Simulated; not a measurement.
Band structure of ScIr2 (P1, 6 atoms in the cell).

```
ScIr2
1.0
    0.00000     3.68674     3.68674
    3.68674     0.00000     3.68674
    3.68674     3.68674     0.00000
Sc Ir
2 4
Direct
  0.75250   0.74539   0.75199
  0.50347   0.50027   0.50358
  0.12688   0.62509   0.12003
  0.11403   0.13349   0.12263
  0.62593   0.12635   0.12293
  0.12718   0.11942   0.62884
```

Computed with LDA (PW92), PAW files made with PBE (plane waves).

Settings: basis.ecutwfc = 30.9 Ry; kpoints.mp_grid.grid = 4 4 4; hamiltonian.xc = lda; hamiltonian.pseudopotentials = {kind: paw} (the program's default PAW files); scf.occupations.method = fermi_dirac; scf.occupations.width = 0.0073 Ry; kpoints.band_path.npoints = 8.

The starting cell comes from a database of computed structures (which also holds hypothetical and non-ambient phases and stackings), without a prior relaxation at this level. Its atoms were displaced at random from the sites of space group no. 227. Spin-orbit coupling is off. Spin polarisation is off.

Levels in eV from the Fermi level, bands 42 to 49:
| point | 42 | 43 | 44 | 45 | 46 | 47 | 48 | 49 |
|---|---|---|---|---|---|---|---|---|
| Γ | -0.65 | -0.56 | -0.52 | -0.32 | -0.30 | -0.29 | 1.24 | 1.91 |
| X | -2.53 | -0.83 | -0.69 | -0.62 | -0.51 | 0.35 | 0.44 | 1.76 |
| W | -1.69 | -1.54 | -1.51 | -0.08 | 0.13 | 0.83 | 0.85 | 1.62 |
| K | -2.01 | -1.27 | -1.15 | -0.36 | 0.06 | 0.71 | 0.78 | 1.56 |
| L | -0.88 | -0.77 | -0.34 | -0.34 | 0.75 | 0.76 | 0.97 | 0.99 |
| U | -1.99 | -1.26 | -1.15 | -0.37 | 0.07 | 0.70 | 0.78 | 1.56 |

Bands cross the Fermi level along this path, so the cell is metallic at this level.

Keys are those of the program.
